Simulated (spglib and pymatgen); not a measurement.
Space group P2₁/c (No. 14); a = 11.023 Å, b = 6.842 Å, c = 11.884 Å, α = 90.00°, β = 112.54°, γ = 90.00°

```json
[
 {"atom": "Rb", "site": "4e", "symmetry": "1", "x": "0.0620", "y": "0.1969", "z": "0.1997"},
 {"atom": "Rb", "site": "4e", "symmetry": "1", "x": "0.1366", "y": "0.6726", "z": "0.1122"},
 {"atom": "Rb", "site": "4e", "symmetry": "1", "x": "0.6592", "y": "0.3948", "z": "0.0911"},
 {"atom": "Rb", "site": "4e", "symmetry": "1", "x": "0.4395", "y": "0.3977", "z": "0.3067"},
 {"atom": "Sb", "site": "4e", "symmetry": "1", "x": "0.2429", "y": "0.1235", "z": "0.0023"},
 {"atom": "O", "site": "4e", "symmetry": "1", "x": "0.7970", "y": "0.0163", "z": "0.1583"},
 {"atom": "O", "site": "4e", "symmetry": "1", "x": "0.1379", "y": "0.1344", "z": "0.4638"},
 {"atom": "O", "site": "4e", "symmetry": "1", "x": "0.2908", "y": "0.0314", "z": "0.1763"},
 {"atom": "O", "site": "4e", "symmetry": "1", "x": "0.4125", "y": "0.2321", "z": "0.0262"}
]
```

Problem. How many optical modes are there at Γ, of which symmetry, and which show in IR and Raman spectra?

Solution. Point group 2/m, 36 atoms in the primitive cell, 108 modes. Γ = 27Ag + 27Bg + 27Au + 27Bu. Acoustic: Au + 2Bu. IR active: 26Au + 25Bu. Raman active: 27Ag + 27Bg. Silent: none. (Labels as in phonopy's character tables, standard setting.)

Problem. Which tensor components does the point group allow?

Solution. 
| Quantity | Result |
|---|---|
| Point group | 2/m |
| Centre of inversion | yes |
| Chiral (Sohncke) group | no |
| Spontaneous polarisation | forbidden |
| Dielectric tensor | 4 independent; non-zero ε11, ε22, ε33, ε13 |
| Piezoelectric tensor | all zero |
| Elastic tensor | 13 independent; non-zero C11, C12, C13, C15, C22, C23, C25, C33, C35, C44, C46, C55, C66 |

(Cartesian frame: b along y, a along x; Voigt indices.)

The structure is the DFT-relaxed one (GGA, GGA+U or r2SCAN) of Materials Project entry mp-779000. By spglib and pymatgen, symprec 0.01 Å.
